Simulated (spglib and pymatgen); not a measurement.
Space group Imma (No. 74); a = 6.295 Å, b = 7.696 Å, c = 10.639 Å, α = β = γ = 90.00°

```json
[
 {"atom": "Rb", "site": "4e", "symmetry": "mm2", "x": "0.0000", "y": "0.7500", "z": "0.1033"},
 {"atom": "Pd", "site": "4b", "symmetry": "2/m..", "x": "0.0000", "y": "0.0000", "z": "0.5000"},
 {"atom": "Pd", "site": "4c", "symmetry": ".2/m.", "x": "0.2500", "y": "0.2500", "z": "0.2500"},
 {"atom": "F", "site": "16j", "symmetry": "1", "x": "0.2334", "y": "0.0694", "z": "0.1189"},
 {"atom": "F", "site": "4e", "symmetry": "mm2", "x": "0.0000", "y": "0.2500", "z": "0.5951"}
]
```

Question: Treat the ions as point charges Rb +1, Pd +2, F -1: what are the Madelung potentials and the lattice sum per formula unit?

Answer: Ewald energy -71.44 eV per RbPd2F5 (-6893 kJ/mol). Potentials: Rb (4e) -10.36 V, Pd (4b) -20.04 V, Pd (4c) -18.28 V, F (16j) 11.45 V, F (4e) 10.08 V (zero of potential: the cell average). This is the point-charge term alone, without repulsion, polarisation or covalency.

The structure is the DFT-relaxed one (GGA, GGA+U or r2SCAN) of Materials Project entry mp-8958. Worked out with spglib and pymatgen to 0.01 Å.
